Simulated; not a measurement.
# Lattice dynamics of TaCd3 (built on the sites of a database entry of NbCd3), part 2 of 2

How does TaCd3 (built on the sites of a database entry of NbCd3) vibrate, and is this structure a minimum?

DFT r2SCAN, scalar-relativistic, plane waves, PAW.

So far. Step 3 (Tight relaxation): The forces vanish by symmetry and the pressure is 0.000 GPa, within the tolerances set. The cell now holds 19.30 Å³/atom. Step 4 (Linear response at the zone centre): Before it was imposed, the acoustic sum rule was missed by 2.2e-4 eV/Å². Small misses are needed for a sound result but don't prove that mesh and cutoff are converged. The lowest optical mode is real, 108 cm⁻¹. The relaxed cell has a = 4.258 Å (conventional setting).

The structure was built from a prototype and need not be the compound's stable phase.

### Step 5. Phonons on a q mesh

Stability and thermal properties need the whole zone. Linear response on a 2×2×2 q mesh gives force constants as far as a supercell of that size would.

input.yaml reads:

```yaml
crystal:
  lattice:
    - [4.2578720579, 0.0, 0.0]
    - [0.0, 4.2578720579, 0.0]
    - [0.0, 0.0, 4.2578720579]
  atoms:
    - { symbol: Ta, position: [0.0, 0.0, 0.0] }
    - { symbol: Cd, position: [0.0, 0.5, 0.5] }
    - { symbol: Cd, position: [0.5, 0.0, 0.5] }
    - { symbol: Cd, position: [0.5, 0.5, 0.0] }
kpoints:
  mp_grid: { grid: [8, 8, 8] }
hamiltonian:
  xc: r2scan
scf:
  occupations: { method: methfessel_paxton, width: 0.15 }
output:
  eigenvalues: true
phonons:
  method: dfpt
  qmesh: [2, 2, 2]
  temperatures: { t_max: 1000, t_step: 50 }
  qpath:
    path:
      - [[0.0, 0.0, 0.0], [0.0, 0.5, 0.0], [0.5, 0.5, 0.0], [0.0, 0.0, 0.0], [0.5, 0.5, 0.5], [0.0, 0.5, 0.0]]
      - [[0.5, 0.5, 0.5], [0.5, 0.5, 0.0]]
    npoints: 10
```

The run is started by

```console
> dft run input.yaml --threads 8 --pin off --max-ram 14336MiB --backend cpu --events-out ev --progress --plain --runs-dir out
```

Numbers of over 12 decimals in the logs are rounded to 6 here.

Log:

```text
[...]
Crystal: 4 atoms, lattice volume = 77.193 Å³
Basis set: ecut = 500 eV, 1935 PW (Γ), exchange–correlation on 160×160×160 points (125 copies of the dense FFT grid, shifted against one another)
Bands: 44, of which v1, the nominal top of the filled ones, is band 37 counted from 1 (36 counted from 0)
Symmetry: 48 space group operations
k-points: 170 of 512 (irreducible under 2 space group operations, time reversal used)
[...]
SCF iter   1: F=—  HF=-34747.755666 eV  |F-HF|=—  |Δ(HF+E_count)|=         —  Δρ=6.73e-3  dr2=3.19e-2  dr2_τ=2.99e-2  ethr=1.77e-3  ⟨swp⟩=5.7  Hψ=24655  notcnv=0
[...]
SCF iter  11: F=-34747.779200 eV  HF=-34747.779200 eV  |F-HF|=1.46e-11  |Δ(HF+E_count)|=  7.28e-12  S|Δr|=    0.00e0  Δρ=4.78e-8  dr2=1.22e-12  dr2_τ=7.34e-14  ethr=1.00e-12  ⟨swp⟩=9.3  Hψ=33712  notcnv=0
SCF 1 converged in 11 iterations: F = -34747.779200 eV  dr2 = 1.22e-12
[...]
phonons: the bands overlap, so this run is a metal and interpolates without the dipole-dipole term. If the crystal is really an insulator or semiconductor, its LO-TO splitting is missing
[...]
NSCF: frozen V_eff on 35 k-points
[...]
SCF converged after 11 iterations
[...]
Free energy (F): -34747.779200 eV
[...]
Internal energy: -34747.777927 eV  (E = F + TS)
E sigma→0 (E₀):  -34747.778882 eV
Entropy (-TS):   -0.001273 eV (-0.318 meV/atom)
Fermi energy:    16.527254 eV
[...]
--- Band table (eV; the first three rows and the last of 170) ---
  k-point 0: bands = [... 33 lower, 15.6167, 16.5430, 16.5430, 16.5430, 18.0726, 18.0726, 18.0726, 21.3442, ... 3 higher]
  k-point 1: bands = [... 33 lower, 15.6365, 16.3627, 16.3627, 16.9289, 18.0577, 18.3500, 18.3500, 21.7471, ... 3 higher]
  k-point 2: bands = [... 33 lower, 15.6906, 16.0105, 16.0105, 17.3184, 18.0220, 19.0395, 19.0395, 21.0424, ... 3 higher]
  k-point 169: bands = [... 33 lower, 13.9707, 14.3099, 14.9019, 14.9019, 14.9019, 18.6218, 18.6218, 18.6509, ... 3 higher]
[...]
ASR residual: 2.162e-4 → 0.000e0 eV/Å²; symmetrization residual: 1.669e-4 eV/Å²
  ASR residual per site (eV/Å²): 2.16e-4 1.82e-4 1.82e-4 1.82e-4
[...]
--- Phonons (arbitrary-q DFPT): 4 irreducible q on the 2×2×2 mesh ---
  q = [0.0000, 0.0000, 0.0000] (star 1, of the zone-centre solve; hermiticity 3.95e-5, symmetrization 4.58e-8): 0.00 0.00 0.00 107.64 107.64 107.64 116.28 116.28 116.28 166.93 166.93 166.93
  q = [0.0000, 0.0000, -0.5000] (star 3, 7 solved perturbations in 775 linear systems a pass and spin channel, the states on 125 of 512 k-point pairs; hermiticity 3.00e-5, symmetrization 5.73e-12): 84.33 84.33 86.19 86.19 105.55 115.97 120.96 133.53 141.21 141.21 147.43 147.43
[...]
sum rule: each row above includes the acoustic sum rule's correction from the zone centre's row sums; it moved no ω² by more than (0.66 cm⁻¹)²
  mesh force constants: q→R imaginary residual 1.38e-17; ASR residual 2.162e-4 → 0.000e0 eV/Å²; symmetrization residual 7.105e-15 eV/Å²
  interpolated dispersion: 62 rows × 12 modes
  density of states and harmonic sums: on the 16×16×16 q-mesh, interpolated from the force constants of a 2×2×2 supercell (no non-analytic term)
  largest difference from the sums on the solved wave vectors: F 9.51e-2 eV, S 1.27e-4 and C_V 3.23e-5 eV/K
  zero-point energy: 0.085049 eV/cell   skipped modes (ω ≤ 0): 3   left out of the sums: 6.10e-5 of the cell's modes: C_V's classical limit lies that fraction below 3 k_B per atom; for a crystal, a wire or a layer, F and S can be off by more, and a phonons.interpolated_qmesh denser along its periods is the remedy for the sampling
```

Wall time 8.4 min (8 threads of Arm Neoverse V1, shared host); peak memory 2.7 GiB; 66 min of CPU time.

This step gave:

```yaml
lowest_frequency_on_the_path: 0 cm⁻¹
highest_frequency_on_the_path_or_at_a_solved_wavevector: 174.5 cm⁻¹
mean_frequency: 114.3 cm⁻¹
debye_temperature_second_moment: 221 K
logarithmic_mean_frequency: 109.2 cm⁻¹
lowest_mode_on_the_q_mesh_acoustic_modes_at_gamma_apart: 72.1 cm⁻¹
zero_point_energy_per_atom: 21.26 meV
heat_capacity_at_300_k: 24.28 J/(mol atoms K)
vibrational_entropy_at_300_k: 41.42 J/(mol atoms K)
```

Frequencies (cm⁻¹) solved at each irreducible wavevector; negative means imaginary. Frequencies by wavevector, by row:

| q in reciprocal lattice units | star | mode 1 | mode 2 | mode 3 | mode 4 | mode 10 | mode 11 | mode 12 |
| --- | --- | --- | --- | --- | --- | --- | --- | --- |
| 0 0 0 | 1 | 0 | 0 | 0 | 107.6 | 166.9 | 166.9 | 166.9 |
| 0 0 -0.5 | 3 | 84.3 | 84.3 | 86.2 | 86.2 | 141.2 | 147.4 | 147.4 |
| 0 -0.5 -0.5 | 3 | 79.5 | 79.5 | 83.5 | 84.8 | 147.9 | 147.9 | 156 |
| -0.5 -0.5 -0.5 | 1 | 72.1 | 72.1 | 72.1 | 72.7 | 174.5 | 174.5 | 174.5 |

Interpolated from a 2×2×2 q mesh, rough between the solved points. Phonon branches along the path, in cm⁻¹:

| point | branch 1 | branch 2 | branch 3 | branch 4 | branch 9 | branch 10 | branch 11 | branch 12 |
| --- | --- | --- | --- | --- | --- | --- | --- | --- |
| Γ | 0 | 0 | 0 | 108 | 116 | 167 | 167 | 167 |
| halfway | 49 | 49 | 68 | 105 | 123 | 157 | 161 | 161 |
| X | 84 | 84 | 86 | 86 | 141 | 141 | 147 | 147 |
| halfway | 78 | 79 | 96 | 98 | 141 | 142 | 148 | 152 |
| M | 80 | 80 | 84 | 85 | 146 | 148 | 148 | 156 |
| halfway | 50 | 68 | 97 | 102 | 136 | 155 | 156 | 156 |
| Γ | 0 | 0 | 0 | 108 | 116 | 167 | 167 | 167 |
| halfway | 62 | 62 | 98 | 99 | 127 | 158 | 160 | 160 |
| R | 72 | 72 | 72 | 73 | 169 | 174 | 174 | 174 |
| halfway | 80 | 82 | 84 | 87 | 148 | 154 | 160 | 165 |
| X | 84 | 84 | 86 | 86 | 141 | 141 | 147 | 147 |
| jump to R | 72 | 72 | 72 | 73 | 169 | 174 | 174 | 174 |
| halfway | 77 | 77 | 79 | 85 | 161 | 165 | 165 | 168 |
| M | 80 | 80 | 84 | 85 | 146 | 148 | 148 | 156 |

Tetrahedra on a 16×16×16 mesh, mean over bins of 2 cm-1. Interpolated from a 2×2×2 q mesh, rough between the solved points. The phonon density of states by wavenumber; read off at these points:

| wavenumber (cm⁻¹) | phonon density of states (1/cm⁻¹/cell) |
| --- | --- |
| 1.0 | 0 |
| 5.0 | 6.0e-5 |
| 11.0 | 2.6e-4 |
| 15.0 | 9.4e-4 |
| 19.0 | 0.00153 |
| 25.0 | 0.00307 |
| 29.0 | 0.00409 |
| 33.0 | 0.00551 |
| 39.0 | 0.00851 |
| 43.0 | 0.0106 |
| 49.0 | 0.0155 |
| 53.0 | 0.0195 |
| 57.0 | 0.0246 |
| 63.0 | 0.0352 |
| 67.0 | 0.0451 |
| 71.0 | 0.0610 |
| 75.0 | 0.114 |
| 77.0 | 0.108 |
| 81.0 | 0.108 |
| 85.0 | 0.0797 |
| 91.0 | 0.158 |
| 95.0 | 0.161 |
| 99.0 | 0.145 |
| 101.0 | 0.166 |
| 105.0 | 0.134 |
| 109.0 | 0.177 |
| 113.0 | 0.119 |
| 119.0 | 0.0940 |
| 123.0 | 0.0877 |
| 127.0 | 0.0826 |
| 133.0 | 0.0689 |
| 137.0 | 0.0623 |
| 143.0 | 0.0507 |
| 147.0 | 0.0693 |
| 151.0 | 0.129 |
| 157.0 | 0.215 |
| 161.0 | 0.145 |
| 165.0 | 0.0827 |
| 171.0 | 0.0256 |
| 175.0 | 5.6e-4 |

Phonopy on the run's constants, 13x13x13 mesh, Gaussian sigma 2.0 cm-1. Interpolated from a 2×2×2 q mesh, rough between the solved points. The partial phonon density of states by wavenumber; read off at these points; values in 1/cm⁻¹/cell:

| wavenumber (cm⁻¹) | Cd | Ta |
| --- | --- | --- |
| -5.0 | 1.0e-5 | 0 |
| 0.0 | 1.8e-4 | 1.0e-4 |
| 5.0 | 1.0e-5 | 0 |
| 10.0 | 1.0e-5 | 1.0e-5 |
| 15.0 | 0.00108 | 5.8e-4 |
| 20.0 | 0.00126 | 6.6e-4 |
| 25.0 | 0.00113 | 5.9e-4 |
| 30.0 | 0.00356 | 0.00186 |
| 35.0 | 0.00558 | 0.00288 |
| 40.0 | 0.00329 | 0.00168 |
| 45.0 | 0.0109 | 0.00554 |
| 50.0 | 0.00804 | 0.00407 |
| 55.0 | 0.0170 | 0.00855 |
| 60.0 | 0.0184 | 0.00910 |
| 65.0 | 0.0283 | 0.0145 |
| 70.0 | 0.0370 | 0.0207 |
| 75.0 | 0.0634 | 0.0428 |
| 80.0 | 0.0647 | 0.0393 |
| 85.0 | 0.0772 | 0.0267 |
| 90.0 | 0.116 | 0.0325 |
| 95.0 | 0.116 | 0.0392 |
| 100.0 | 0.116 | 0.0411 |
| 105.0 | 0.115 | 0.0325 |
| 109.0 | 0.125 | 0.0266 |
| 110.0 | 0.123 | 0.0252 |
| 115.0 | 0.0789 | 0.0194 |
| 120.0 | 0.0720 | 0.0209 |
| 125.0 | 0.0610 | 0.0195 |
| 130.0 | 0.0609 | 0.0184 |
| 135.0 | 0.0539 | 0.0152 |
| 140.0 | 0.0453 | 0.0120 |
| 145.0 | 0.0506 | 0.0118 |
| 150.0 | 0.0891 | 0.0243 |
| 155.0 | 0.144 | 0.0392 |
| 156.6 | 0.155 | 0.0437 |
| 157.9 | 0.150 | 0.0446 |
| 160.0 | 0.125 | 0.0401 |
| 165.0 | 0.0636 | 0.0200 |
| 170.0 | 0.0246 | 0.00810 |
| 175.0 | 0.00453 | 0.00158 |
| 180.0 | 3.0e-5 | 6.7e-6 |
| 185.0 | 0 | 0 |

Harmonic thermodynamic functions per atom, from the density of states. Interpolated from a 2×2×2 q mesh, rough between the solved points. Thermodynamic functions, by row:

| T (K) | F_vib (meV/atom) | S (J/mol-atom/K) | C_V (J/mol-atom/K) |
| --- | --- | --- | --- |
| 0 | 21.26 | 0 | 0 |
| 50 | 20.47 | 5.405 | 11.32 |
| 100 | 14.73 | 16.47 | 19.83 |
| 200 | -10.93 | 31.71 | 23.49 |
| 300 | -49.14 | 41.42 | 24.28 |
| 400 | -95.88 | 48.45 | 24.57 |
| 500 | -149 | 53.95 | 24.7 |
| 600 | -207.4 | 58.46 | 24.77 |
| 700 | -270 | 62.28 | 24.82 |
| 800 | -336.3 | 65.59 | 24.85 |
| 900 | -405.8 | 68.52 | 24.87 |
| 1000 | -478.2 | 71.14 | 24.88 |

Harmonic mean-square displacement, third of the trace. Interpolated from a 2×2×2 q mesh, rough between the solved points. Mean square displacements, by row:

| T (K) | Ta1 U_eq (Å²) | Cd2 U_eq (Å²) | Cd3 U_eq (Å²) | Cd4 U_eq (Å²) |
| --- | --- | --- | --- | --- |
| 0 | 9.60e-4 | 0.00143 | 0.00143 | 0.00143 |
| 100 | 0.00184 | 0.00253 | 0.00253 | 0.00253 |
| 300 | 0.00494 | 0.00668 | 0.00668 | 0.00668 |
| 600 | 0.00977 | 0.01318 | 0.01318 | 0.01318 |

Symmetry leaves 4 wavevectors to solve. The lowest mode among them, the acoustic zeros apart, lies at q = (-0.5, -0.5, -0.5) and is real, 72.1 cm⁻¹.

### Step 6. Isotope substitution

An isotope changes the mass and not the force constants, so no new electronic calculation is needed; the shifts show which modes move this element.

The same force constants with the mass of Cd changed from 112.414 to 115.905 u (phonopy, no LO-TO term). Both lists are sorted by frequency; levels can cross, so a row need not hold one and the same mode. Modes under 3 cm⁻¹ are left out. Isotope shifts, by row, the first 40 of 45 rows:

| q | rank | natural mass (cm⁻¹) | changed mass (cm⁻¹) |
| --- | --- | --- | --- |
| 0 0 0 | 4 | 107.6 | 106 |
| 0 0 0 | 5 | 107.6 | 106 |
| 0 0 0 | 6 | 107.6 | 106 |
| 0 0 0 | 7 | 116.3 | 115.2 |
| 0 0 0 | 8 | 116.3 | 115.2 |
| 0 0 0 | 9 | 116.3 | 115.2 |
| 0 0 0 | 10 | 166.9 | 165.1 |
| 0 0 0 | 11 | 166.9 | 165.1 |
| 0 0 0 | 12 | 166.9 | 165.1 |
| 0 0 -0.5 | 1 | 84.33 | 83.64 |
| 0 0 -0.5 | 2 | 84.33 | 83.64 |
| 0 0 -0.5 | 3 | 86.19 | 84.88 |
| 0 0 -0.5 | 4 | 86.19 | 84.88 |
| 0 0 -0.5 | 5 | 105.5 | 105.5 |
| 0 0 -0.5 | 6 | 116 | 114.2 |
| 0 0 -0.5 | 7 | 121 | 119.2 |
| 0 0 -0.5 | 8 | 133.5 | 131.5 |
| 0 0 -0.5 | 9 | 141.2 | 139.1 |
| 0 0 -0.5 | 10 | 141.2 | 139.1 |
| 0 0 -0.5 | 11 | 147.4 | 146.4 |
| 0 0 -0.5 | 12 | 147.4 | 146.4 |
| 0 -0.5 -0.5 | 1 | 79.52 | 79.05 |
| 0 -0.5 -0.5 | 2 | 79.52 | 79.05 |
| 0 -0.5 -0.5 | 3 | 83.5 | 82.24 |
| 0 -0.5 -0.5 | 4 | 84.83 | 83.54 |
| 0 -0.5 -0.5 | 5 | 112.9 | 111.2 |
| 0 -0.5 -0.5 | 6 | 119.5 | 117.7 |
| 0 -0.5 -0.5 | 7 | 119.5 | 117.7 |
| 0 -0.5 -0.5 | 8 | 125.6 | 125.6 |
| 0 -0.5 -0.5 | 9 | 146.5 | 144.2 |
| 0 -0.5 -0.5 | 10 | 147.9 | 146.5 |
| 0 -0.5 -0.5 | 11 | 147.9 | 146.5 |
| 0 -0.5 -0.5 | 12 | 156 | 153.6 |
| -0.5 -0.5 -0.5 | 1 | 72.1 | 71.57 |
| -0.5 -0.5 -0.5 | 2 | 72.1 | 71.57 |
| -0.5 -0.5 -0.5 | 3 | 72.1 | 71.81 |
| -0.5 -0.5 -0.5 | 4 | 72.67 | 71.81 |
| -0.5 -0.5 -0.5 | 5 | 72.67 | 71.81 |
| -0.5 -0.5 -0.5 | 6 | 87.14 | 85.82 |
| -0.5 -0.5 -0.5 | 7 | 87.14 | 85.82 |

A mode of this element alone would shift by -1.52 %. The highest zone-centre frequency without the field goes from 166.9 to 165.1 cm⁻¹ (-1.1 %). The product of the frequency ratios over all optical modes at Γ is 0.898; the product rule, (m/m′)^(3k/2) (M′/M)^(3/2) with k = 3 such atoms and M the mass of the cell, gives 0.898.

### Step 7. Results

- space group after relaxation (within 0.01 Å): Pm-3m
- volume per atom: 19.3 Å³
- electronic character: no gap on this mesh
- highest optical mode at the zone centre (no LO-TO term): 167 cm⁻¹
- lowest optical zone-centre mode: 108 cm⁻¹
- lowest mode on the q mesh (acoustic modes at Γ apart): 72.1 cm⁻¹
- highest frequency on the path or at a solved wavevector: 174 cm⁻¹
- zero-point energy per atom: 21.3 meV
- heat capacity at 300 K: 24.3 J/(mol atoms K)
- vibrational entropy at 300 K: 41.4 J/(mol atoms K)
- Debye temperature (second moment): 221 K
- imaginary modes on the 2×2×2 q mesh: none

What this shows: The structure is a minimum as far as tested: no mode is imaginary at the 4 irreducible wavevectors of the 2×2×2 mesh, and the softest away from the acoustic zeros lies at 72 cm⁻¹. The optical modes at Γ span 108 to 167 cm⁻¹. The highest mode in this list at Γ, 166.9 cm⁻¹, is mostly motion of Cd (73 % of the kinetic energy). The q mesh stands for a supercell only 8.5 Å across, so branches between the solved wavevectors are rough. With no gap, or one that is small against the smearing, the frequencies hang on the k mesh and the smearing, most of all near Kohn anomalies. The phonon runs are without spin polarisation, although the cell has an odd electron count. Spin-orbit coupling is left out, which can matter for the heavy elements here. The starting cell was built on a prototype and not taken from a measurement, so the phase need not exist. These are harmonic frequencies at zero temperature: anharmonic shifts, linewidths and thermal expansion are left out.

[Logs are printed without paths, hosts, clocks, repeated set-up lines and the standing remarks that a program may print on its own settings, such as how far it seeks lower states.]

[Hosts, paths, dates, database ids (printed as entryN), source tags and the programs' standing remarks are cut or masked in the printed files.]
